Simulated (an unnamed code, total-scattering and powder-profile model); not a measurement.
**Cs2SrSi2: reading the sample from its peak shapes and positions**

Space group I4/mmm (no. 139), a = 4.8004 Å, c = 15.5928 Å.

```
site  atom    x    y       z
  4d    Cs  1/2    0     1/4
  2a    Sr    0    0       0
  4e    Si  1/2  1/2  0.0720
```

The structure is made up (other elements in a known structure type) and was relaxed with DFT (PBEsol) in that symmetry; it need not be stable.

Simulated profile: kinematic lines, pseudo-Voigt shape with a Gaussian part from the instrument and a Lorentzian part 0.9λ/(D cos θ) + 4ε tan θ from the sample; no absorption or asymmetry.

Set-up: Co Kα1+Kα2 X-rays, λ = 1.789 Å (Kα1); 5° to 60° in steps of 0.013°; instrument width H² = U tan²θ + V tan θ + W with U = 0.0236, V = -0.00183, W = 0.00864 deg²; strongest peak 10000 counts, Poisson noise, background 0.5 % of it at low angle.

Reference scan (large, strain-free, randomly oriented crystallites), peaks as picked:

```csv
2θ (°),height,FWHM (°)
13.183,35.3,0.103
22.506,2.3,0.130
26.550,38.7,0.122
29.415,5.8,0.129
30.569,5.8,0.131
33.417,100.0,0.137
40.011,6.1,0.149
40.273,4.6,0.128
40.913,11.9,0.149
43.765,22.7,0.163
45.900,4.2,0.177
49.732,0.5,0.223
51.385,13.1,0.188
51.916,16.3,0.188
52.562,3.2,0.193
53.597,1.6,0.189
54.643,2.6,0.189
```

Second sample, same set-up:

```csv
2θ (°),height,FWHM (°)
13.180,28.1,1.146
22.502,3.4,0.682
26.552,36.1,1.028
29.481,10.6,0.374
30.620,11.8,0.440
33.423,100.0,1.226
40.790,19.5,1.530
43.788,26.5,1.204
45.847,8.0,0.388
51.820,32.1,1.679
```

Picked widths are read at half the prominence, so those of peaks with close neighbours or at the end of the range are artefacts.

With this source every line has a Kα2 partner of half the height 0.246° tan θ higher; where the pair is resolved both are picked and the widths read narrow. Widths of the Kα1 components of isolated lines, as a doublet fit would give them without noise (reference, second sample): 002 0.093° and 1.169°, 101 0.096° and 1.184°, 004 0.098° and 1.194°, 112 0.101° and 1.213°.

**Question.** What is different about the second sample, and by how much?

The peaks are wider. Take the Kα1 widths H, against H₀ of the reference:

| hkl | 2θ (°) | H (°) | H₀ (°) | β cos θ (10⁻³) | 4 sin θ |
| --- | --- | --- | --- | --- | --- |
| 002 | 13.18 | 1.169 | 0.093 | 20.142 | 0.459 |
| 101 | 22.49 | 1.184 | 0.096 | 20.142 | 0.780 |
| 004 | 26.53 | 1.194 | 0.098 | 20.143 | 0.918 |
| 112 | 33.41 | 1.213 | 0.101 | 20.142 | 1.150 |

With β = H − H₀²/H in radians, a Williamson–Hall line β cos θ = 0.9λ/D + 4ε sin θ has intercept 20.142×10⁻³ and slope 0.000×10⁻³, so D ≈ 8 nm and no strain shows.

The simulation used crystallites of 8 nm.

Run time: 26 s on 4 threads of Intel Xeon Platinum 8488C (Sapphire Rapids), shared host (unnamed code, cell relaxation, PBEsol, Cs2SrSi2, 5 atoms, k-mesh 7×7×7, cutoff 420 eV).

[Logs are printed without paths, hosts, clocks, repeated set-up lines and the standing remarks that a program may print on its own settings, such as how far it seeks lower states.]

[A formula made up here can match a known compound.]
